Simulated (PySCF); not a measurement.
Gas-phase reaction: (CH3)3N + CH3CN = 2 CH2NH + 3 CH2

Computed with PySCF and rigid-rotor harmonic-oscillator thermochemistry at 1 bar. † marks an energy on the PBE0/def2-TZVP geometry and frequencies; other levels use their own. MP2 freezes the core. Open shells (unrestricted): CH2 (multiplicity 3); the rest are closed-shell singlets. B3LYP is the form with VWN-RPA correlation. CH2NH: computed as isolated molecules; such fragments, hydroxides, amides, oligomers or adducts are transient or little studied in the gas. MP2 isn't extrapolated to the basis-set limit; its ΔH°(298 K) is 1306.7 kJ in def2-SVP and 1327.0 kJ in def2-TZVPP. The harmonic model lacks anharmonicity and excited electronic states, which grow with temperature; levels with a mode under 35 cm⁻¹ are left out. Internal rotation in (CH3)3N is treated as a harmonic vibration of one conformer, which makes the entropy rough.

```csv
level,"ΔE electronic, kJ","ΔH°(298 K), kJ","ΔS°(298 K), J/K","ΔG°(800 K), kJ"
B3LYP/def2-TZVP†,1321,1254,510,840
BLYP/def2-TZVP†,1305,1239,510,825
HF/def2-TZVP†,941,875,510,461
MP2/def2-TZVPP†,1394,1327,510,913
PBE/def2-SVP,1404,1340,510,927
PBE0/def2-QZVP†,1345,1278,510,864
```
ΔH° is lowest at HF/def2-TZVP† and highest at PBE/def2-SVP. No reference value is set beside these.
